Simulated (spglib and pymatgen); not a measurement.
This cell was written in a non-standard basis with a shifted origin.

```xyz
18
Lattice="4.8235 -8.8150 0.0000 -4.2081 17.6300 6.5644 0.6154 -8.8150 6.5644" Properties=species:S:1:pos:R:3 pbc="T T T"
As     0.0453     3.0194     7.5618
As    -0.3249    -1.7749     7.9056
As     2.1493     0.4341     4.2796
As     1.8787    -8.3808     4.3437
As     3.9827    -5.7956     1.0615
As     2.2489    -3.5865     3.9999
As    -2.4289     5.2284    11.1878
As     0.1448     7.0401     7.2821
Ba    -2.5018     9.3898     7.5939
Ba     2.3217    -3.7352     7.5939
Ba     2.3217    -8.0929     7.5939
Ba     0.2177     2.8787    10.8761
Ba     4.4258   -10.4413     4.3117
Ba    -0.3977     2.7315     4.3117
Si    -1.4270     7.3387     3.6978
Si    -3.5310    13.7448     6.9800
Si     1.2469    -1.4762    11.4899
Si     2.7355    -3.8852     1.6433
```

Task: What is the symmetry of this crystal? Give space group, standard cell and sites.

Result: Monoclinic, point group 2/m, Pearson symbol mS36; the primitive cell holds 18 atoms. Sites, in one of the equivalent choices of origin:

Space group C2/c (No. 15); a = 9.647 Å, b = 17.630 Å, c = 7.797 Å, α = 90.00°, β = 122.66°, γ = 90.00°

```json
[
 {"atom": "Ba", "site": "4e", "symmetry": "2", "x": "0.0000", "y": "0.0570", "z": "0.7500"},
 {"atom": "Ba", "site": "4e", "symmetry": "2", "x": "0.0000", "y": "0.4347", "z": "0.2500"},
 {"atom": "Ba", "site": "4e", "symmetry": "2", "x": "0.0000", "y": "0.1902", "z": "0.2500"},
 {"atom": "Si", "site": "8f", "symmetry": "1", "x": "0.3525", "y": "0.1817", "z": "0.1565"},
 {"atom": "As", "site": "8f", "symmetry": "1", "x": "0.2536", "y": "0.3014", "z": "0.2025"},
 {"atom": "As", "site": "8f", "symmetry": "1", "x": "0.2619", "y": "0.0733", "z": "0.2451"}
]
```

The structure is the DFT-relaxed one (GGA, GGA+U or r2SCAN) of Materials Project entry mp-11692. Analysis: spglib and pymatgen, 0.01 Å.
